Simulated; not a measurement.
# PbF2 (Pnma): excitons and absorption by GW and BSE

How strongly are electron and hole bound in PbF2 (Pnma), and what does that do to ε₂?

Main program and level: unnamed code; G0W0 and the Bethe-Salpeter equation on PBE, plane waves, PAW.

The database entry behind the starting cell differs from later determinations by our own check (about 0.2 % short), so it need not match the best structure at ambient conditions.

## 1. Starting point

It takes space group Pnma (No. 62, orthorhombic). The conventional cell has a = 6.427 Å, b = 3.891 Å, c = 7.636 Å, α = 90.00°, β = 90.00°, γ = 90.00°. Nearest to Pb lie 5 F at 2.48 to 2.57 Å. Nearest to F lie 4 Pb at 2.48 to 2.51 Å. F has 1 Pb at 2.57 Å nearest. Farther neighbours and most contacts between anions are not listed.

The cell and positions come from the Crystallography Open Database and are kept as given unless a step says otherwise. Spin-orbit coupling is left out unless a step names it. The default PAW set here is soft_2. Its files were made with PBE.

## 2. The shift of the conduction bands

Now the one-shot GW correction: screening in the RPA, then the self-energy of the levels asked for.

This step: G0W0 on PBE, plane waves, PAW.

Contents of input.yaml:

```yaml
crystal:
  lattice:
    - [6.42689, 0.0, 0.0]
    - [0.0, 3.89098, 0.0]
    - [0.0, 0.0, 7.63574]
  atoms:
    - { symbol: Pb, position: [0.756, 0.75, 0.103] }
    - { symbol: Pb, position: [0.244, 0.25, 0.897] }
    - { symbol: Pb, position: [0.744, 0.25, 0.603] }
    - { symbol: Pb, position: [0.256, 0.75, 0.397] }
    - { symbol: F, position: [0.142, 0.75, 0.085] }
    - { symbol: F, position: [0.858, 0.25, 0.915] }
    - { symbol: F, position: [0.358, 0.25, 0.585] }
    - { symbol: F, position: [0.642, 0.75, 0.415] }
    - { symbol: F, position: [0.551, 0.75, 0.814] }
    - { symbol: F, position: [0.449, 0.25, 0.186] }
    - { symbol: F, position: [0.949, 0.25, 0.314] }
    - { symbol: F, position: [0.051, 0.75, 0.686] }
kpoints:
  mp_grid: { grid: [2, 4, 2] }
hamiltonian:
  xc: pbe
scf:
  occupations: { method: fixed }
gw:
  n_empty_bands: 796
  ecut_chi: 150.0
  qp_bands: [v4, c4]
  qp_kpoints: band_edges
  screening: { model: contour_deformation }
```

On the command line:

```bash
$ dft run input.yaml --threads 3 --pin off --max-ram 64512MiB --backend cuda --events-out ev --progress --plain --runs-dir out --devices 1 --max-vram 24GiB  # rebuilt from the run's record
```

Numbers of over 12 decimals in the logs are rounded to 6 here.

What it wrote:

```text
GPUs: using 1 of 1 available (devices: 1).
Engine: dft, x86_64-unknown-linux-gnu
Pseudopotentials: kind: paw
Pseudopotential: Pb, paw, valence charge 14, recommended cutoff 420 eV (normal), Pb.paw
Pseudopotential: F, paw, valence charge 7, recommended cutoff 420 eV (normal), F.paw
Functional definition: PBE
  parameter kappa = 0.804
  parameter beta = 0.066725
  exchange = pbe_x(kappa = kappa, mu = beta*pi^2/3)
  correlation = pbe_c(beta = beta)
device memory: the entry about to start is reckoned to put 3.5 GiB on a device that reports 71.2 GiB free (of which the cap on the GPU budget leaves the run 24.0 GiB)
GPU FFT provider: cuFFT
GPU libraries: cuBLAS 13.8.2, cuFFT 12.4.0, cuSOLVER 12.3.4
Crystal: 12 atoms, lattice volume = 190.946 Å³
Basis set: ecut = 420 eV, 3749 PW (Γ)
Bands: 68, of which v1, the nominal top of the filled ones, is band 56 counted from 1 (55 counted from 0)
Symmetry: 8 space group operations
Space group: Pnma (ITA 62), of the structure as read, at distance tolerance 5.8e-5 Å
k-points: 12 of 16
Non-local potential: Pb, projectors of the file, l = 0: 2, l = 1: 2, l = 2: 2, l = 3: 2
Non-local potential: F, projectors of the file, l = 0: 2, l = 1: 2, l = 2: 1
PAW form: soft (Blöchl's): semilocal exchange-correlation on the pseudo side does not see the compensation charge
PAW one-centre angular grid: Pb, 590 points (default); XC on 64 Gauss nodes
PAW one-centre angular grid: F, 110 points (default); XC on 64 Gauss nodes
Initial density: superposition of atomic densities (neutral atoms: chi_scale 0, normalization atom), corrected by the library's trained network
[...]
k-point 1: bands = [... 52 lower, 5.1438, 5.1438, 5.8902, 5.8902, 11.0719, 11.0719, 12.2902, 12.2902, ... 8 higher]
  k-point 2: bands = [... 52 lower, 5.1437, 5.4260, 5.7353, 5.8788, 10.9268, 11.7795, 11.7879, 12.0439, ... 8 higher]
  k-point 11: bands = [... 52 lower, 5.6326, 5.6326, 5.6326, 5.6326, 10.7036, 10.7036, 10.7036, 10.7036, ... 8 higher]
--- G₀W₀: contour deformation, 6 samples at zero and on the imaginary axis and 1 off it, 16 q-points, 796 empty bands' worth ---
  eigenvalues of the whole cell's RPA ε∞ on this k-mesh (on a slab, of 1 + 4πα/V) = 3.5217, 3.5779, 3.6042; static W/v taken at q = 0 is 0.280607
  gw.qp_kpoints: band_edges: 12 of 12 stored k-points solved, in 1 pass; an edge of the gap read off the rows below is read off those points alone
    ik  band        ε_KS         Σx   Σc(E_QP)       V_xc       Z   E_QP_lin       E_QP  E_QP is
     0    53      4.6717   -30.9146     6.4453   -23.2775  0.7143     3.4486     3.4798  root
     0    54      5.6380   -27.4591     4.0028   -22.3171  0.7624     4.4797     4.4989  root
     0    55      5.7997   -27.9641     4.1043   -22.7371  0.7593     4.6583     4.6771  root
     0    56      6.1096   -28.3174     3.9898   -23.2851  0.7612     5.0519     5.0671  root
     0    57     10.4249   -11.1344    -3.0255   -14.8586  0.8214    11.1279    11.1237  root
     0    58     11.1862   -10.2402    -3.3675   -14.3169  0.8279    11.9000    11.8954  root
     0    59     12.0948    -9.6924    -3.6529   -14.1398  0.8185    12.8965    12.8894  root
     0    60     12.1099   -11.1365    -3.4425   -15.4046  0.8182    12.9425    12.9355  root
[...]
11    57     10.7036   -11.1269    -3.1064   -14.9652  0.8197    11.4403    11.4355  root
    11    58     10.7036   -11.1269    -3.1064   -14.9652  0.8197    11.4403    11.4355  root
    11    59     10.7036   -11.1269    -3.1064   -14.9652  0.8197    11.4403    11.4355  root
    11    60     10.7036   -11.1269    -3.1064   -14.9652  0.8197    11.4403    11.4355  root
[key lines of the parts left out:]
SCF converged after 7 iterations
Free energy (F): -54098.151069 eV
Fermi energy:    6.109558 eV
```

Wall time 29 s (1 × NVIDIA H100 80GB HBM3 (shared by 3 runs) with 3 threads of AMD EPYC 7R13 (Zen 3), shared host); peak memory 2.9 GiB.

This step gave:

```
bands summed                                 : 852
RPA ε∞ on this mesh (eigenvalues)            : 3.522, 3.578, 3.604
plane waves in the screening matrix          : 789
q-points in the mesh                         : 16
G0W0 gap on the mesh                         : 5.937 eV
k of the valence top                         : 0, 0, 0
k of the conduction bottom                   : 0, -0.5, -0.5
starting gap on the mesh                     : 4.228 eV
Z at the valence top                         : 0.7612
Z at the conduction bottom                   : 0.8271
least direct G0W0 gap on the computed points : 6.057 eV
```

The gap on the mesh goes from 4.23 eV to 5.94 eV, a correction of +1.71 eV. Between the two edge states, bare exchange in place of the xc potential would open the gap by 8.88 eV, and correlation takes back 7.17 eV.

The least gap on the mesh changes by +1.709 eV; this is taken as a rigid shift (scissors) of the empty bands in the next step.

## 3. The Bethe-Salpeter equation

Light makes an electron and a hole together. The Bethe-Salpeter equation adds their screened attraction and their exchange, in a window of bands around the gap. The screening is rebuilt for this mesh, statically, with 310 empty bands and 150 eV, which need not match the G0W0 run that gave the shift.

This step: Bethe-Salpeter equation with static RPA screening on PBE, plane waves, PAW.

input.yaml, as its differences from that of step 2:

```diff
@@ -25,6 +25,14 @@
 gw:
-  n_empty_bands: 796
-  ecut_chi: 150.0
-  qp_bands: [v4, c4]
-  qp_kpoints: band_edges
-  screening: { model: contour_deformation }
+  n_empty_bands: 310
+  ecut_chi: 150
+  qp_bands: [v1, c1]
+  qp_kpoints: []
+  bse:
+    transition_bands: [v24, c8]
+    qp_source: scissors
+    spin: both
+    broadening: 0.15
+    e_max: 12
+    de: 0.1
+    n_excitons: 12
+    scissors: 1.709
```

What it wrote:

```text
GPUs: using 1 of 1 available (devices: 1).
[...]
GPU FFT provider: cuFFT
GPU libraries: cuBLAS 13.8.2, cuFFT 12.4.0, cuSOLVER 12.3.4
Crystal: 12 atoms, lattice volume = 190.946 Å³
Basis set: ecut = 420 eV, 3749 PW (Γ)
Bands: 68, of which v1, the nominal top of the filled ones, is band 56 counted from 1 (55 counted from 0)
Symmetry: 8 space group operations
[...]
k-points: 12 of 16
[...]
GPU buffer pool allocated for 65610 grid points (all kernels)
[...]
SCF iter   1: F=—  HF=-54098.146860 eV  |F-HF|=—  |Δ(HF+E_count)|=         —  Δρ=1.03e-3  dr2=9.73e-4  ethr=1.77e-3  ⟨swp⟩=5.0  Hψ=2636  notcnv=0  defer=108
[...]
SCF iter   7: F=-54098.151069 eV  HF=-54098.151069 eV  |F-HF|=2.80e-8  |Δ(HF+E_count)|=   1.01e-7  Δρ=6.71e-6  dr2=6.68e-8  ethr=8.93e-11  ⟨swp⟩=8.2  Hψ=3463  notcnv=0
SCF 1 converged in 7 iterations: F = -54098.151069 eV  dr2 = 6.68e-8
[...]
NSCF: frozen V_eff on 12 k-points
[...]
G₀W₀ screening: q 1/12
[... further progress lines ...]
BSE kernel: spin channel 1/2
BSE solve: spin channel 1/2
BSE kernel: spin channel 2/2
BSE solve: spin channel 2/2
SCF converged after 7 iterations
Free energy (F): -54098.151069 eV
[...]
Internal energy: -54098.151069 eV  (E = F + TS)
E sigma→0 (E₀):  -54098.151069 eV
Fermi energy:    6.109558 eV
[...]
--- Band table (eV; the first three rows and the last of 12) ---
  k-point 0: bands = [... 52 lower, 4.6717, 5.6380, 5.7997, 6.1096, 10.4249, 11.1862, 12.0948, 12.1099, ... 8 higher]
  k-point 1: bands = [... 52 lower, 5.1438, 5.1438, 5.8902, 5.8902, 11.0719, 11.0719, 12.2902, 12.2902, ... 8 higher]
  k-point 2: bands = [... 52 lower, 5.1437, 5.4260, 5.7353, 5.8788, 10.9268, 11.7795, 11.7879, 12.0439, ... 8 higher]
  k-point 11: bands = [... 52 lower, 5.6326, 5.6326, 5.6326, 5.6326, 10.7036, 10.7036, 10.7036, 10.7036, ... 8 higher]
--- G₀W₀: static screening alone, 16 q-points, 310 empty bands' worth ---
[...]
bands read: the sum over 366 bands ends inside a degenerate multiplet in 2 slots, whose members it reads at an even weight; the widest, k=10: bands 365 to 368 (counted from 1) at 2/4 each
  no quasiparticle row is asked (gw.qp_kpoints: []): no self-energy is formed
--- BSE, the full Hamiltonian: transition bands 33..64 (1-based), QP source scissors Δ = 1.7090 eV, η = 0.1500 eV ---
  direct gap over the transition bands E_g = 6.0244 eV
  independent-particle ε₂ (isotropic): the first peak in photon energy that reaches 0.5 of the largest value on the photon grid stands at 7.0000 eV
  singlet: D = 3072 transitions (at most N_k N_v N_c = 16·24·8), matrices of 18.91 MB by symmetry, their asymmetry as assembled 9.16e-18
    solver: dense (3072 poles)
    ε₂ (isotropic): the first peak in photon energy that reaches 0.5 of the largest value on the photon grid stands at 5.5000 eV
    lowest excitons Ω (binding E_g − Ω): Ω1 = 5.2876 eV (0.7368 eV) Ω2 = 5.2933 eV (0.7311 eV) Ω3 = 5.3132 eV (0.7112 eV)
  triplet (exchange-off; dark — its exciton energies are the physical product): D = 3072 transitions (at most N_k N_v N_c = 16·24·8), matrices of 18.91 MB by symmetry, their asymmetry as assembled 9.17e-18
    solver: dense (3072 poles)
[...]
```

Wall time 16 s (1 × NVIDIA H100 80GB HBM3 (shared by 3 runs) with 3 threads); peak memory 2 GiB.

bse_excitons_triplet.tsv:

```text
# bse excitons: channel = triplet (dark — its exciton energies are the physical product), n_excitons = 12 (ranked ascending in energy_ev)
# transition_bands = [33, 64] (1-based inclusive; [v24, c8]), kernel dimension D = 3072 (at most N_k N_v N_c = 16 x 24 x 8), memory of the matrices that symmetry leaves = 18907136 bytes
# qp_source = scissors, shift_ev = 1.709000
# broadening_ev = 0.150000
# hamiltonian = full (excitation and de-excitation coupled)
# exchange_cutoff = none
# solver = dense
# direct_gap_ev = 6.024385
# matrix_asymmetry = 9.165349e-18
# rank	energy_ev	weight_ang2	binding_ev
1	5.105632	0.000000e0	0.918753
2	5.114735	7.186745e0	0.909649
3	5.115785	0.000000e0	0.908600
4	5.266305	7.618669e0	0.758079
5	5.282826	2.198195e0	0.741559
6	5.357847	0.000000e0	0.666538
7	5.368557	0.000000e0	0.655828
8	5.395466	0.000000e0	0.628918
9	5.405076	1.026824e0	0.619308
10	5.421843	0.000000e0	0.602542
11	5.444254	0.000000e0	0.580131
12	5.541621	1.859427e0	0.482763
```

Numbers from this step:

```yaml
rpa_eps_infinity_on_this_mesh_eigenvalues: 3.515, 3.572, 3.597
lowest_singlet_exciton: 5.288 eV
binding_of_the_lowest_state_below_the_direct_gap: 0.7368 eV
first_strong_exciton_over_a_fiftieth_of_the_strongest_listed: 5.313 eV
direct_gap_of_the_transition_levels: 6.024 eV
transitions_in_the_window: 3072
lowest_triplet_exciton: 5.106 eV
triplet_binding: 0.9188 eV
```

The binding is 0.93 times the screened Coulomb term of one mesh cell (0.79 eV), so it is not shown settled.

The lowest singlet stands at 5.288 eV, 0.737 eV under the least direct gap on its mesh.

Singlet. Lines of the exciton spectrum (strongest = 100):

```
position (eV)             label  weight, relative
        5.288  binding 0.737 eV               0.0
        5.293  binding 0.731 eV               0.0
        5.313  binding 0.711 eV                98
        5.437  binding 0.587 eV               0.0
        5.450  binding 0.574 eV                25
        5.534  binding 0.491 eV               100
        5.549  binding 0.476 eV                43
        5.549  binding 0.475 eV               0.0
        5.632  binding 0.392 eV               0.2
        5.638  binding 0.386 eV               0.0
        5.648  binding 0.376 eV               0.0
        5.653  binding 0.371 eV               0.0
```

Labels count from the least direct gap. A state built on deeper or higher bands can be bound though it lies near or above that gap.

(Part 1 of 2 ends here.)

[Paths, hosts, dates, memory and timing lines, banners, echoed tables and standing remarks are left out of the program output.]

[Logs are printed without paths, hosts, clocks, repeated set-up lines and the standing remarks that a program may print on its own settings, such as how far it seeks lower states.]

[Runs of the session that timed out or met a known fault of the program may be left out.]

[Cells called generated may have been cut or substituted from an entry of the Crystallography Open Database or the Materials Project.]

[Hosts, paths, dates, database ids (printed as entryN), source tags and the programs' standing remarks are cut or masked in the printed files.]
